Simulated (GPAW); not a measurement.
GPAW 25.7.0, DFT, PBE, plane waves, PAW datasets of gpaw-data 1.0.1: Rb3AlF6 (from the phase in space group 225, mp-1113633) (F6AlRb3), 10 atoms. Basis and mesh were picked for this test and aren't claimed converged.

| Item | Result |
|---|---|
| cell | 6.25, 6.25, 6.25 Å; 60, 60, 60° |
| task | scf |
| mode.name | pw |
| mode.ecut | 500 eV |
| xc | PBE |
| k mesh | 4×4×4 |
| kpts.gamma | true |
| occupations.name | fermi-dirac |
| occupations.width | 0.001 eV |
| convergence.density (electrons an electron) | 1e-05 |
| maxiter | 150 |
| parallel.kpt | 2 |
| parallel.band | 1 |
| parallel.domain | 1 |
| parallel.sl_auto | false |
| parallel.augment_grids | true |
| eigensolver.name | dav (default) |
| eigensolver.niter | 2 (default) |
| mixer.method | separate (default) |
| convergence.eigenstates (eV² an electron) | 4e-08 (default) |
| convergence.energy (eV an electron) | 0.0005 (default) |
| k-points after symmetry | 8 |
| bands | 43 |
| electrons | 72 |
| plane waves | 4477 |
| coarse grid | 35*35*35 |
| symmetry operations | 48 |

Settings of this run: mixer.beta = 0.05, mixer.nmaxold = 5, mixer.weight = 50, mixer.backend = broyden; 2 ranks.

| iteration | energy (eV) | log10 change of eigenstates | log10 change of density |
|---|---|---|---|
| 2 | -49.787979 | -1.68 | -1.19 |
| 3 | -47.640781 | -0.81 | -1.24 |
| 4 | -47.509263 | -1.65 | -1.42 |
| 5 | -47.538756 | -3.26 | -1.47 |
| 6 | -47.601966 | -2.49 | -1.49 |
| 7 | -47.477668 | -2.19 | -1.76 |
| 8 | -47.501806 | -2.58 | -2.03 |
| 9 | -47.495387 | -3.86 | -2.41 |
| 10 | -47.491982 | -3.32 | -2.47 |
| 11 | -47.491708 | -5.28 | -2.55 |
| 12 | -47.490821 | -4.66 | -2.58 |
| 13 | -47.490326 | -4.33 | -2.69 |
| 14 | -47.490396 | -5.61 | -2.92 |
| 15 | -47.490661 | -5.58 | -2.92 |
| … | … | … | … |
| 22 | -47.489439 | -5.26 | -3.36 |
| 23 | -47.489448 | -6.73 | -3.88 |
| 24 | -47.489441 | -6.56 | -3.82 |
| 25 | -47.489439 | -7.30 | -3.84 |
| 26 | -47.489436 | -7.31 | -3.91 |
| 27 | -47.489434 | -8.07 | -3.98 |
| 28 | -47.489431 | -7.19 | -4.02 |
| 29 | -47.489426 | -5.97 | -4.09 |
| … | … | … | … |
| 35 | -47.489426 | -8.76 | -4.32 |
| 36 | -47.489425 | -7.55 | -4.37 |
| 37 | -47.489425 | -9.20 | -4.57 |
| 38 | -47.489426 | -8.90 | -4.58 |
| 39 | -47.489425 | -10.10 | -4.60 |
| 40 | -47.489425 | -8.21 | -4.62 |
| 41 | -47.489425 | -8.70 | -4.89 |
| 42 | -47.489425 | -9.33 | -5.14 |

It converged after 42 SCF iterations.

The cycle is slow. Which setting should be changed?

Several could match; the one computed here: mixer.beta = 0.2 (17 SCF iterations), all else kept. The other changes of this size gave: mixer.backend = fft (23); mixer.backend = pulay (default) (25). With more settings changed, the fewest of all runs of this system: mixer.beta = 0.6, mixer.nmaxold = 8, mixer.weight = 1, mixer.backend = pulay (default) (11). The first change moves the result by: energy under 0.001 meV/atom, forces (largest component) 0.65 meV/Å. Counts are of single runs.
